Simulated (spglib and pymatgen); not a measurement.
Space group P2₁/c (No. 14); a = 5.7601 Å, b = 12.9340 Å, c = 8.6620 Å, α = 90.00°, β = 101.45°, γ = 90.00°

| atom | site | symmetry | x | y | z |
|---|---|---|---|---|---|
| Cd | 4e | 1 | 0.3782 | 0.2551 | 0.3515 |
| Cd | 4e | 1 | 0.8164 | 0.4230 | 0.1115 |
| Se | 4e | 1 | 0.5832 | 0.0254 | 0.2325 |
| Se | 4e | 1 | 0.9723 | 0.1685 | 0.0192 |
| O | 4e | 1 | 0.0323 | 0.3500 | 0.3358 |
| O | 4e | 1 | 0.2415 | 0.7373 | 0.0048 |
| O | 4e | 1 | 0.1588 | 0.5190 | 0.1331 |
| O | 4e | 1 | 0.5384 | 0.4046 | 0.2747 |
| O | 4e | 1 | 0.4025 | 0.0783 | 0.3475 |
| O | 4e | 1 | 0.2258 | 0.2380 | 0.0856 |

Task: Decompose the zone-centre vibrations into irreducible representations and say which are IR or Raman active.

Result: Point group 2/m, 40 atoms in the primitive cell, 120 modes. Γ = 30Ag + 30Bg + 30Au + 30Bu. Acoustic: Au + 2Bu. IR active: 29Au + 28Bu. Raman active: 30Ag + 30Bg. Silent: none. (Labels as in phonopy's character tables, standard setting.)

Task: Which tensor components does the point group allow?

Result: 
| Item | Result |
|---|---|
| Point group | 2/m |
| Centre of inversion | yes |
| Chiral (Sohncke) group | no |
| Spontaneous polarisation | forbidden |
| Dielectric tensor | 4 independent; non-zero ε11, ε22, ε33, ε13 |
| Piezoelectric tensor | all zero |
| Elastic tensor | 13 independent; non-zero C11, C12, C13, C15, C22, C23, C25, C33, C35, C44, C46, C55, C66 |

(Cartesian frame: b along y, a along x; Voigt indices.)

Coordinates from mp-559203 of the Materials Project (computed, not measured). Analysis: spglib and pymatgen, 0.01 Å.
